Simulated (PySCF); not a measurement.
Gas-phase reaction: 2 GaH3 + O2 = 2 GaOH + 2 H2

Energies from PySCF, thermal terms from the rigid-rotor harmonic-oscillator model, ideal gas at 1 bar. † marks an energy on the PBE0/def2-TZVP geometry and frequencies; other levels use their own. MP2 freezes the core. Open shells (unrestricted): O2 (multiplicity 3); the rest are closed-shell singlets. B3LYP is the form with VWN-RPA correlation. Ga: all electrons, no relativistic terms. GaH3, GaOH: computed as isolated molecules; such fragments, hydroxides, amides, oligomers or adducts are transient or little studied in the gas. MP2 isn't extrapolated to the basis-set limit.

```csv
level,"ΔH°(298 K), kJ"
B3LYP/def2-TZVP†,-560
BLYP/def2-TZVP†,-576
MP2/def2-SVP†,[?]
PBE0/def2-TZVP,-513
ωB97M-V/def2-TZVP†,[?]
```

### Question
Some entries are withheld; supply them.

### Answer

- MP2/def2-SVP†, ΔH°(298 K), kJ: -502
- ωB97M-V/def2-TZVP†, ΔH°(298 K), kJ: -550
